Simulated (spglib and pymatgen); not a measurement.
**Nd2MnFe3Si4 in P-4m2**

Space group P-4m2 (No. 115); a = b = 3.996 Å, c = 10.005 Å, α = β = γ = 90.00°

| atom | site | symmetry | x | y | z |
|---|---|---|---|---|---|
| Nd | 2g | 2mm. | 0.0000 | 0.5000 | 0.2559 |
| Mn | 1b | -4m2 | 0.5000 | 0.5000 | 0.0000 |
| Fe | 1d | -4m2 | 0.0000 | 0.0000 | 0.5000 |
| Fe | 1a | -4m2 | 0.0000 | 0.0000 | 0.0000 |
| Fe | 1c | -4m2 | 0.5000 | 0.5000 | 0.5000 |
| Si | 2g | 2mm. | 0.5000 | 0.0000 | 0.1247 |
| Si | 2g | 2mm. | 0.5000 | 0.0000 | 0.3905 |

Describe the stacking of atomic layers parallel to (100) and the surface mesh of an ideal cut.

Surface mesh 3.996 Å × 10.005 Å, angle 90.0°, area 39.98 Å². The stacking repeats (up to a lateral shift) every 3.996 Å. Layers (atoms within 0.1 Å grouped), per mesh:

| layer | height (Å) | atoms | gap to next (Å) |
|---|---|---|---|
| 1 | 0.00 | Fe Mn Nd Si2 | 2.00 |
| 2 | 2.00 | Fe2 Nd Si2 | 2.00 |

The structure is the DFT-relaxed one (GGA, GGA+U or r2SCAN) of Materials Project entry mp-1220437. (spglib and pymatgen; tolerance 0.01 Å.)
